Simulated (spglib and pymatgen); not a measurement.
TiRh in Pm-3m

```cif
data_RhTi
_chemical_formula_sum 'Ti1 Rh1'
_space_group_name_H-M_alt 'Pm-3m'
_space_group_IT_number 221
_space_group_name_Hall '-P 4 2 3'
_cell_length_a 3.11520
_cell_length_b 3.11520
_cell_length_c 3.11520
_cell_angle_alpha 90.000
_cell_angle_beta 90.000
_cell_angle_gamma 90.000
loop_
_atom_site_label
_atom_site_type_symbol
_atom_site_symmetry_multiplicity
_atom_site_Wyckoff_symbol
_atom_site_fract_x
_atom_site_fract_y
_atom_site_fract_z
_atom_site_occupancy
Ti1 Ti 1 b 0.50000 0.50000 0.50000 1
Rh1 Rh 1 a 0.00000 0.00000 0.00000 1
```

Task: How many optical modes are there at Γ, of which symmetry, and which show in IR and Raman spectra?

Result: Point group m-3m, 2 atoms in the primitive cell, 6 modes. Γ = 2T1u. Acoustic: T1u. IR active: T1u. Raman active: none. Silent: none. (Labels as in phonopy's character tables, standard setting.)

Structure: Materials Project mp-11563, relaxed with DFT. Worked out with spglib and pymatgen to 0.01 Å.
